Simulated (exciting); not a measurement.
# Core excitons at the N K edge of TiNF

Aim: the N K absorption edge of TiNF with the electron–hole interaction treated explicitly, and what each term of the kernel does.

Method: X-ray absorption, core-level Bethe-Salpeter equation, exchange and statically screened direct term, Tamm-Dancoff, all-electron LAPW+lo LDA, in exciting sodium.

## (1) Starting point

It takes space group I4_1md (No. 109, tetragonal). Conventional cell: a = 3.904 Å, b = 3.904 Å, c = 10.007 Å, α = 90.00°, β = 90.00°, γ = 90.00°. Nearest to Ti lie 3 N at 1.81 to 2.07 Å and 2 F at 1.96 Å. F has 2 Ti at 1.96 Å nearest. Nearest to N lie 3 Ti at 1.81 to 2.07 Å. Farther neighbours and most contacts between anions are not listed.

As a file:

```xyz
6
Lattice="-1.9518 1.9518 5.0037 1.9518 -1.9518 5.0037 1.9518 1.9518 -5.0037" Properties=species:S:1:pos:R:3 pbc="T T T"
Ti    0.0000    0.0000    3.4791
Ti    1.9518    0.0000    0.9772
F     0.0000    0.0000    6.1078
F     1.9518    0.0000    3.6060
N     0.0000    1.9518    4.1733
N     0.0000    0.0000    1.6715
```

Differences between curves are given as r.m.s. difference over r.m.s. height.

## (2) The self-consistent potential

The species files are the program's own, with muffin-tin radii set in the input.

input.xml

```
<input>
  <title>TiNF</title>
  <structure speciespath="." autormt="false" epslat="1.0e-5">
    <crystal>
      <basevect>-3.6884033542 3.6884033542 9.4556566231</basevect>
      <basevect>3.6884033542 -3.6884033542 9.4556566231</basevect>
      <basevect>3.6884033542 3.6884033542 -9.4556566231</basevect>
    </crystal>
    <species speciesfile="Ti.xml" rmt="1.921">
      <atom coord="0.3476470000 0.3476470000 0.0000000000"/>
      <atom coord="0.0976470000 0.5976470000 0.5000000000"/>
    </species>
    <species speciesfile="F.xml" rmt="1.665">
      <atom coord="0.6103310000 0.6103310000 0.0000000000"/>
      <atom coord="0.3603310000 0.8603310000 0.5000000000"/>
    </species>
    <species speciesfile="N.xml" rmt="1.393">
      <atom coord="0.9170220000 0.4170220000 0.5000000000"/>
      <atom coord="0.1670220000 0.1670220000 0.0000000000"/>
    </species>
  </structure>
  <groundstate do="fromscratch" xctype="LDA_PW" ngridk="3 3 5" rgkmax="7" gmaxvr="15" nempty="8" swidth="0.001" maxscl="100" epsengy="1e-5"/>
</input>
```

The run is started by

```console
$ OMP_NUM_THREADS=1 mpirun -n 4 exciting
```

Numbers of over 12 decimals in the logs are rounded to 6 here.

Output:

```text
EXCITING SODIUM started
********************************************************************************
* Ground-state run starting from atomic densities                              *
********************************************************************************
+ Starting initialization                                                      +
[... lattice and species ...]
 Spin treatment                             :    spin-unpolarised
 Number of Bravais lattice symmetries       :      16
[...]
valence-band maximum at   21      0.3333  0.3333  0.6000
     conduction-band minimum at    1      0.0000  0.0000  0.0000
+ Self-consistent loop stopped                                                 +
 STATE.OUT is written
********************************************************************************
* Groundstate module stopped                                                   *
********************************************************************************
 Total time spent (seconds)                 :       292.20
| EXCITING SODIUM stopped                                                      =
[key lines of the parts left out:]
Total energy                               :     -2011.82246396
Fermi energy                               :         0.16779404
```

Run time: 4.9 min. Hardware: 4 MPI ranks of Arm Neoverse V1, shared host.

The mesh shows a gap of 1.74 eV. Core levels (Dirac, from the valence top):

```
atom  level  energy (eV)
  Ti  1s1/2      -4848.8
  Ti  2s1/2       -529.3
  Ti  2p1/2       -441.6
  Ti  2p3/2       -435.9
   F  1s1/2       -650.7
   N  1s1/2       -370.9
```

## (3) A richer basis for the empty states

Each species file gets more local orbitals, built from u and its energy derivative at 0.15 Ha and u at 0.9 Ha.

input.xml is that of step 2.

SPECIES.xml, added lines

```
<lo l="L">  <!-- L = 0, 1, 2 -->
  <wf matchingOrder="0" trialEnergy="0.1500" searchE="false"/>
  <wf matchingOrder="1" trialEnergy="0.1500" searchE="false"/>
  <wf matchingOrder="0" trialEnergy="0.9000" searchE="false"/>
</lo>
```

The run is started by

```console
$ OMP_NUM_THREADS=1 mpirun -n 4 exciting
```

Output:

```text
EXCITING SODIUM started
********************************************************************************
* Ground-state run starting from atomic densities                              *
********************************************************************************
+ Starting initialization                                                      +
[... lattice and species ...]
 Spin treatment                             :    spin-unpolarised
 Number of Bravais lattice symmetries       :      16
[...]
valence-band maximum at   18      0.6667  0.6667  0.4000
     conduction-band minimum at    1      0.0000  0.0000  0.0000
+ Self-consistent loop stopped                                                 +
 STATE.OUT is written
********************************************************************************
* Groundstate module stopped                                                   *
********************************************************************************
 Total time spent (seconds)                 :       314.37
| EXCITING SODIUM stopped                                                      =
[key lines of the parts left out:]
Total energy                               :     -2011.82499282
Fermi energy                               :         0.16824259
```

Wall time 5.2 min (4 MPI ranks).

Against the first ground state the total energy moves by -11 meV an atom and the gap by 0.00 eV.

## (4) Screening, kernels and BSE for N atom 5

The absorber has nearest neighbours 1 Ti at 1.81 Å and 2 Ti at 2.07 Å (site symmetry 2mm).

Edit input.xml of step 3 so:

```diff
@@ -21,3 +21,20 @@
   </structure>
-  <groundstate do="fromscratch" xctype="LDA_PW" ngridk="3 3 5" rgkmax="7" gmaxvr="15" nempty="8" swidth="0.001" maxscl="100" epsengy="1e-5"/>
+  <groundstate do="skip" xctype="LDA_PW" ngridk="3 3 5" rgkmax="7" gmaxvr="15" nempty="8" swidth="0.001" maxscl="100" epsengy="1e-5"/>
+  <xs xstype="BSE" ngridk="3 3 5" ngridq="3 3 5" vkloff="0.097 0.273 0.493" rgkmax="7" nempty="41" gqmax="3" lmaxapwwf="5" lmaxemat="2" broad="0.01654" tevout="true">
+    <energywindow intv="13.252 14.869" points="439"/>
+    <screening screentype="full" nempty="64"/>
+    <BSE xas="true" xasspecies="3" xasatom="1" xasedge="K" bsetype="singlet" nstlxas="1 37"/>
+    <qpointset>
+      <qpoint>0 0 0</qpoint>
+    </qpointset>
+    <plan>
+      <doonly task="xsgeneigvec"/>
+      <doonly task="writepmatxs"/>
+      <doonly task="scrgeneigvec"/>
+      <doonly task="scrwritepmat"/>
+      <doonly task="screen"/>
+      <doonly task="scrcoulint"/>
+      <doonly task="exccoulint"/>
+    </plan>
+  </xs>
 </input>
```

input.xml for the last start (plan only)

```
  <plan>
    <doonly task="bse"/>
  </plan>
```

The run is started by

```console
$ OMP_NUM_THREADS=1 mpirun -n 4 exciting
$ OMP_NUM_THREADS=4 exciting
```

Output:

```text
| EXCITING SODIUM started for task xsgeneigvec ( 301)                          =
One-shot GS runs for BSE calculations
One-shot GS runs for k+qmt/2 grids
Info(xsgeneigvec): Generating eigenvectors for Q-point      1
Info(xsgeneigvec): Generation of eigenvectors finished
| EXCITING SODIUM started for task writepmatxs ( 320)                          =
Info(writepmatxs): Momentum matrix elements finished
| EXCITING SODIUM started for task scrgeneigvec ( 401)                         =
One-shot GS runs for BSE calculations
One-shot GS runs for k+qmt/2 grids
[...]
Info(setup_bse_block): Setting up RR part of hamiltonian
Info(setup_bse_block): Singlet spin state
Info(bse): Diagonalizing RR Hamiltonian (TDA)
Info(bse): Invoking Lapack routine ZHEEVR
      3330 eigen solutions found in the interval:
         i1=       1 i2=    3330
Info(bse): Writing excition energies and oscillator strengths to text file.
Info(makespectrum_dist): Making spectrum using formula for coupling with time reversed AR basis.
Info(makespectrum_dist): Using formalism for vanishing momentum transfer.
Info(writederived): Writing quantities derived from the macroscopic dielectric function.
Info(bselauncher): Spectrum finished for iqmt=  1
Info(bselauncher): All done for BSE type singlet
```

It took 38 min on 4 MPI ranks.

Wall time by task: xsgeneigvec 35 s, writepmatxs 7.8 s, scrgeneigvec 35 s, scrwritepmat 6.9 s, screen 17 min, scrcoulint 13 min, exccoulint 6 min, bse 18 s.

The N K spectrum of N atom 5 (energy from the Kohn–Sham onset, core level to the lowest empty state found on the meshes used, 372.62 eV; the ground-state mesh sets it, and the shifted mesh has its lowest transition 0.05 eV above it; Im ε scaled to the maximum of the singlet run; cut below the end of the band set):

```
E (eV)  isotropic  ε ⊥ c  ε ∥ c
  -4.0       0.02   0.03   0.02
  -3.5       0.03   0.03   0.02
  -3.0       0.04   0.04   0.02
  -2.5       0.05   0.06   0.03
  -2.0       0.07   0.09   0.04
  -1.5       0.12   0.15   0.05
  -1.0       0.23   0.30   0.07
  -0.5       0.48   0.66   0.12
   0.0       0.81   1.09   0.26
   0.5       0.95   1.17   0.52
   1.0       0.71   0.74   0.64
   1.5       0.63   0.57   0.75
   2.0       0.73   0.64   0.92
   2.5       0.61   0.47   0.90
   3.0       0.50   0.32   0.86
   3.5       0.37   0.24   0.63
   4.0       0.27   0.20   0.39
   4.5       0.19   0.16   0.24
   5.0       0.15   0.13   0.19
   5.5       0.17   0.18   0.17
   6.0       0.19   0.21   0.15
   6.5       0.23   0.27   0.15
   7.0       0.28   0.33   0.19
   7.5       0.26   0.29   0.20
   8.0       0.25   0.25   0.23
   8.5       0.26   0.26   0.26
   9.0       0.29   0.29   0.28
   9.5       0.34   0.36   0.29
  10.0       0.38   0.42   0.30
  10.5       0.37   0.42   0.27
  11.0       0.32   0.36   0.25
  11.5       0.26   0.29   0.21
  12.0       0.26   0.28   0.23
  12.5       0.32   0.31   0.34
  13.0       0.29   0.27   0.35
  13.5       0.26   0.24   0.32
  14.0       0.24   0.22   0.28
  14.5       0.19   0.17   0.23
  15.0       0.15   0.13   0.20
  15.5       0.12   0.10   0.15
  16.0       0.10   0.09   0.13
  16.5       0.10   0.08   0.14
  17.0       0.12   0.09   0.18
  17.5       0.14   0.12   0.19
  18.0       0.17   0.14   0.24
  18.5       0.24   0.21   0.29
  19.0       0.25   0.26   0.24
  19.5       0.22   0.24   0.18
  20.0       0.17   0.19   0.13
  20.5       0.16   0.19   0.11
  21.0       0.15   0.18   0.11
  21.5       0.16   0.18   0.12
  22.0       0.14   0.15   0.11
  22.5       0.10   0.11   0.10
  23.0       0.10   0.09   0.12
  23.5       0.10   0.09   0.12
```

Maxima (height): 0.3 eV (1.00), 2.0 eV (0.73), 7.1 eV (0.29), 10.0 eV (0.38), 12.6 eV (0.33) and 18.9 eV (0.26).

The Hamiltonian has 3330 rows. The lowest groups of eigenvalues and the brightest ones, on the scale above (the program counts from the shifted mesh's onset, 0.05 eV higher). Core spinors bring spin-forbidden partners, so dark means forbidden by spin or by symmetry, and the shifted mesh splits states that symmetry would keep together:

```
energy (eV)  states within 10 meV  relative strength
     -0.554                     2             0.0013
     -0.541                     1               dark
     -0.514                     1               1.00
     -0.283                     2             0.0036
     -0.202                     2              0.013
     -0.148                     2             0.0023
      0.104                     1               0.47
      0.136                     3               0.52
      0.188                     3               0.61
      0.236                     2               0.36
      0.280                     1               0.28
      1.930                     2               0.20
```

## (5) Independent particles

Edit input.xml of step 4 so:

```diff
@@ -25,3 +25,3 @@
     <screening screentype="full" nempty="64"/>
-    <BSE xas="true" xasspecies="3" xasatom="1" xasedge="K" bsetype="singlet" nstlxas="1 37"/>
+    <BSE xas="true" xasspecies="3" xasatom="1" xasedge="K" bsetype="IP" nstlxas="1 37"/>
     <qpointset>
@@ -30,9 +30,3 @@
     <plan>
-      <doonly task="xsgeneigvec"/>
-      <doonly task="writepmatxs"/>
-      <doonly task="scrgeneigvec"/>
-      <doonly task="scrwritepmat"/>
-      <doonly task="screen"/>
-      <doonly task="scrcoulint"/>
-      <doonly task="exccoulint"/>
+      <doonly task="bse"/>
     </plan>
```

The run is started by

```console
$ OMP_NUM_THREADS=4 exciting
```

Output:

```text
| EXCITING SODIUM started for task bse ( 445)                                  =
Info(bselauncher): Init time:    0.765774
Info(bselauncher): Setting up and diagonalizing BSE Hamiltonian.
Info(bselauncher): Using momentum transfer vectors from list :   1 to  1
Info(bselauncher): Distributing qmt-points over   1 processes.
Info(bselauncher): BSE type: IP
Info(bselauncher): Momentum transfer list index: iqmt=  1
Info(bselauncher): Momentum transfer: vqmtl=   0.000   0.000   0.000
Info(bse): Inspecting occupations...
Info(setranges_modxs): Number of non-reduced k-points:       45
[...]
highest unoccupied state:  61
  Opening gap with a scissor of:      0.000/H      0.000/eV
Info(select_transitions): Number of participating transitions:    3330
Info(bse): Selecting transitions...
Info(bse):bsegap (eV):   372.668495
Info(bse): IP requested, nothing much to do
Info(bse): Writing excition energies and oscillator strengths to text file.
Info(makespectrum_dist): Making spectrum using formula for coupling with time reversed AR basis.
Info(makespectrum_dist): Using formalism for vanishing momentum transfer.
Info(writederived): Writing quantities derived from the macroscopic dielectric function.
Info(bselauncher): Spectrum finished for iqmt=  1
Info(bselauncher): All done for BSE type IP
```

It took 1.5 s on 4 threads.

Maxima (height): 3.2 eV (0.65), 4.7 eV (0.60), 11.4 eV (0.41), 13.3 eV (0.38) and 14.5 eV (0.39); 3 lower ones aren't listed. The spectrum differs from the singlet run by 66 % r.m.s. Moving the earlier curve by +2.4 eV leaves 30 %. The highest maximum lies at 3.2 eV (0.65), against 0.3 eV (1.00).

## (6) Exchange alone

Edit input.xml of step 5 so:

```diff
@@ -25,3 +25,3 @@
     <screening screentype="full" nempty="64"/>
-    <BSE xas="true" xasspecies="3" xasatom="1" xasedge="K" bsetype="IP" nstlxas="1 37"/>
+    <BSE xas="true" xasspecies="3" xasatom="1" xasedge="K" bsetype="RPA" nstlxas="1 37"/>
     <qpointset>
```

The run is started by

```console
$ OMP_NUM_THREADS=4 exciting
```

Output:

```text
| EXCITING SODIUM started for task bse ( 445)                                  =
Info(bselauncher): Init time:    0.765729
Info(bselauncher): Setting up and diagonalizing BSE Hamiltonian.
Info(bselauncher): Using momentum transfer vectors from list :   1 to  1
Info(bselauncher): Distributing qmt-points over   1 processes.
Info(bselauncher): BSE type: RPA
Info(bselauncher): Momentum transfer list index: iqmt=  1
Info(bselauncher): Momentum transfer: vqmtl=   0.000   0.000   0.000
Info(bse): Inspecting occupations...
Info(setranges_modxs): Number of non-reduced k-points:       45
[...]
Info(setup_bse_block): Setting up RR part of hamiltonian
Info(setup_bse_block): Using RPA approximation
Info(bse): Diagonalizing RR Hamiltonian (TDA)
Info(bse): Invoking Lapack routine ZHEEVR
      3330 eigen solutions found in the interval:
         i1=       1 i2=    3330
Info(bse): Writing excition energies and oscillator strengths to text file.
Info(makespectrum_dist): Making spectrum using formula for coupling with time reversed AR basis.
Info(makespectrum_dist): Using formalism for vanishing momentum transfer.
Info(writederived): Writing quantities derived from the macroscopic dielectric function.
Info(bselauncher): Spectrum finished for iqmt=  1
Info(bselauncher): All done for BSE type RPA
```

It took 18 s on 4 threads.

Maxima (height): 3.3 eV (0.64), 4.7 eV (0.59), 11.4 eV (0.41), 13.3 eV (0.39) and 14.5 eV (0.41); 3 lower ones aren't listed. Against the independent-particle run the r.m.s. difference is 4 %.

## (7) Local-field cutoff

Changed against the first singlet run: cutoff of the screened term (bohr⁻¹) from 3 to 4.

Edit input.xml of step 6 so:

```diff
@@ -22,6 +22,6 @@
   <groundstate do="skip" xctype="LDA_PW" ngridk="3 3 5" rgkmax="7" gmaxvr="15" nempty="8" swidth="0.001" maxscl="100" epsengy="1e-5"/>
-  <xs xstype="BSE" ngridk="3 3 5" ngridq="3 3 5" vkloff="0.097 0.273 0.493" rgkmax="7" nempty="41" gqmax="3" lmaxapwwf="5" lmaxemat="2" broad="0.01654" tevout="true">
+  <xs xstype="BSE" ngridk="3 3 5" ngridq="3 3 5" vkloff="0.097 0.273 0.493" rgkmax="7" nempty="41" gqmax="4" lmaxapwwf="5" lmaxemat="2" broad="0.01654" tevout="true">
     <energywindow intv="13.252 14.869" points="439"/>
     <screening screentype="full" nempty="64"/>
-    <BSE xas="true" xasspecies="3" xasatom="1" xasedge="K" bsetype="RPA" nstlxas="1 37"/>
+    <BSE xas="true" xasspecies="3" xasatom="1" xasedge="K" bsetype="singlet" nstlxas="1 37"/>
     <qpointset>
@@ -30,3 +30,5 @@
     <plan>
-      <doonly task="bse"/>
+      <doonly task="xsgeneigvec"/>
+      <doonly task="screen"/>
+      <doonly task="scrcoulint"/>
     </plan>
```

The run is started by

```console
$ OMP_NUM_THREADS=1 mpirun -n 4 exciting
```

Output:

```text
| EXCITING SODIUM started for task xsgeneigvec ( 301)                          =
One-shot GS runs for BSE calculations
One-shot GS runs for k+qmt/2 grids
Info(xsgeneigvec): Generating eigenvectors for Q-point      1
Info(xsgeneigvec): Generation of eigenvectors finished
| EXCITING SODIUM started for task screen ( 430)                               =
Info(screenlauncher): Calculating screening for unshifted q-grid.
Info(screenlauncher): Number of q points:      26
Info(screenlauncher): lowest (partially)  unoccupied state:     25
Info(screenlauncher): highest (partially) occupied state  :     24
Info(screenlauncher): number of occupied states considered:   24
Info(screenlauncher): number of unoccupied states considered:   65
Info(screenlauncher): Starting loop over q-points
```

The job ended after 14 min (4 MPI ranks).

The run was cut off at its time limit.

## (8) From independent particles to the full kernel

```
  level  curve passes 0.15 (eV)  highest maximum (eV)  its height
     IP                     0.6                   3.2        0.65
    RPA                     0.7                   3.3        0.64
singlet                    -1.2                   0.3        1.00
```

```
E (eV)    IP   RPA  singlet
  -4.0  0.01  0.01     0.02
  -3.0  0.01  0.01     0.04
  -2.0  0.02  0.02     0.07
  -1.0  0.03  0.03     0.23
   0.0  0.07  0.06     0.81
   1.0  0.25  0.23     0.71
   2.0  0.39  0.35     0.73
   3.0  0.65  0.62     0.50
   4.0  0.54  0.53     0.27
   5.0  0.51  0.53     0.15
   6.0  0.23  0.24     0.19
   7.0  0.20  0.20     0.28
   8.0  0.24  0.24     0.25
   9.0  0.22  0.22     0.29
  10.0  0.27  0.27     0.38
  11.0  0.37  0.36     0.32
  12.0  0.34  0.34     0.26
  13.0  0.35  0.35     0.29
  14.0  0.37  0.38     0.24
  15.0  0.35  0.36     0.15
  16.0  0.19  0.20     0.10
  17.0  0.13  0.14     0.12
  18.0  0.15  0.15     0.17
  19.0  0.26  0.26     0.25
  20.0  0.32  0.33     0.17
  21.0  0.25  0.26     0.15
  22.0  0.25  0.26     0.14
  23.0  0.16  0.17     0.10
```

## (9) Summary of results

* absorber and edge: N K, atom 5
* surroundings: nearest neighbours 1 Ti at 1.81 Å and 2 Ti at 2.07 Å (site symmetry 2mm)
* first bright state: -0.51 eV from the Kohn–Sham onset, on this mesh
* highest maximum: 0.3 eV
* cost of the BSE run: 38 min on 4 MPI ranks of Arm Neoverse V1, shared host; the last task ran on as many threads

In words: Is a core exciton bound? Yes on this mesh: the first bright state (over 5 % of the brightest) lies at -0.51 eV from the Kohn–Sham onset and at -0.57 eV from the lowest bare transition of its own mesh. Exchange alone changes the independent-particle spectrum by 4 % r.m.s. A mesh of 45 points doesn't converge binding energies, and fine structure above the first lines is partly noise of the mesh. Exchange and the short-range direct term aren't converged in the kernel cutoff. The zero comes from the unshifted 3×3×5 ground-state mesh; it is exact only where the band minimum lies on that mesh. The Kohn–Sham onset, 373 eV, is no photon energy: the scale needs a rigid shift. No quasiparticle correction widens the gap or stretches the bands. Vibrations and energy-dependent lifetimes are left out. The structure is a Materials Project entry, computed there, and may be a hypothetical form.

[Banner, clock and machine lines of the logs are left out without a mark of their own.]

[Logs are printed without paths, hosts, clocks, repeated set-up lines and the standing remarks that a program may print on its own settings, such as how far it seeks lower states.]

[Hosts, paths, dates, database ids (printed as entryN), source tags and the programs' standing remarks are cut or masked in the printed files.]
